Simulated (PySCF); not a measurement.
Gas-phase reaction: GaOH + 2 HO2 → Ga(OH)3 + 2 O

Method: PySCF energies plus ideal-gas RRHO corrections (1 bar). † marks an energy on the PBE0/def2-TZVP geometry and frequencies; other levels use their own. MP2 and CCSD(T) freeze the core. Open shells (unrestricted): HO2 (multiplicity 2), O (multiplicity 3, electronic degeneracy 9); the rest are closed-shell singlets. Spin-orbit splitting is ignored; it lowers the true energy and changes the entropy of O. Ga: all electrons, no relativistic terms. GaOH, Ga(OH)3: computed as isolated molecules; such fragments, hydroxides, amides, oligomers or adducts are transient or little studied in the gas. MP2 isn't extrapolated to the basis-set limit; its ΔH°(298 K) is -216.7 kJ in def2-SVP and -198.7 kJ in def2-TZVPP. CCSD(T) isn't extrapolated to the basis-set limit; its ΔH°(298 K) is -170.6 kJ in def2-SVP and -160.0 kJ in def2-TZVPP. The harmonic model lacks anharmonicity and excited electronic states, which grow with temperature; levels with a mode under 35 cm⁻¹ are left out.

```tsv
level	ΔE electronic, kJ	ΔH°(298 K), kJ	ΔS°(298 K), J/K	ΔG°(600 K), kJ
BLYP/def2-TZVP†	31	33	-65	69
CCSD(T)/def2-TZVPP†	-162	-160	-65	-124
MP2/def2-SVP†	-219	-217	-65	-181
PBE/def2-TZVP†	39	41	-65	76
PBE0/def2-QZVP†	-71	-69	-65	-33
PBE0/def2-SVP†	-59	-57	-65	-21
PBE0/def2-TZVP	-69	-67	-65	-31
r2SCAN/def2-TZVP†	-72	-69	-65	-34
LDA/def2-TZVP†	115	117	-65	152
ωB97M-V/def2-TZVP†	-80	-77	-65	-42
ωB97X-V/def2-TZVP†	-79	-76	-65	-41
```
ΔH° is lowest at MP2/def2-SVP† and highest at LDA/def2-TZVP†. No reference value is set beside these.
